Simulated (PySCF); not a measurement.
Gas-phase reaction: 2 SiF(OH)3 → SiF2(OH)2 + SiO + 2 OH + H2O

Method: PySCF energies (xtb for GFN2) plus ideal-gas RRHO corrections (1 bar). † marks an energy on the PBE0/def2-TZVP geometry and frequencies; other levels use their own. CCSD(T) freezes the core. 6-31G* has spherical d functions here. Open shells (unrestricted): OH (multiplicity 2, electronic degeneracy 4); the rest are closed-shell singlets. GFN2 has no spin-polarisation term. Spin-orbit splitting is ignored; it lowers the true energy and changes the entropy of OH. B3LYP is the form with VWN-RPA correlation. No R ln 2 is added for the mirror-image form of SiF(OH)3, SiF2(OH)2. SiF(OH)3, SiF2(OH)2: computed as isolated molecules; such fragments, hydroxides, amides, oligomers or adducts are transient or little studied in the gas. CCSD(T) isn't extrapolated to the basis-set limit; its ΔH°(298 K) is 979.2 kJ in def2-SVP and 1055.0 kJ in def2-TZVPP. The harmonic model lacks anharmonicity and excited electronic states, which grow with temperature; levels with a mode under 35 cm⁻¹ are left out. Internal rotation in SiF(OH)3, SiF2(OH)2 is treated as a harmonic vibration of one conformer, which makes the entropy rough. Warning, large T1 diagnostic: SiO (CCSD(T)/def2-TZVPP†). Warning, point group unlike the PBE0 one: SiF(OH)3 (B3LYP/6-31G*).

ΔH° and ΔS° at 298 K: B3LYP/6-31G* 1003 kJ, 407 J/K; CCSD(T)/def2-TZVPP† 1055 kJ, 439 J/K; GFN2-xTB 1258 kJ, 451 J/K.

Problem. With the heat capacities included, give log10 K (1 bar) at 1000, 1400, 1600, 1800, 2500 K from B3LYP/6-31G*, CCSD(T)/def2-TZVPP†, GFN2-xTB.

Solution. 
| T (K) | B3LYP/6-31G* | CCSD(T)/def2-TZVPP† | GFN2-xTB |
|---|---|---|---|
| 1000 | -31.5 | -32.6 | -42.5 |
| 1400 | -16.9 | -17.1 | -24.1 |
| 1600 | -12.3 | -12.4 | -18.4 |
| 1800 | -8.8 | -8.7 | -13.9 |
| 2500 | -1.1 | -0.6 | -4.2 |
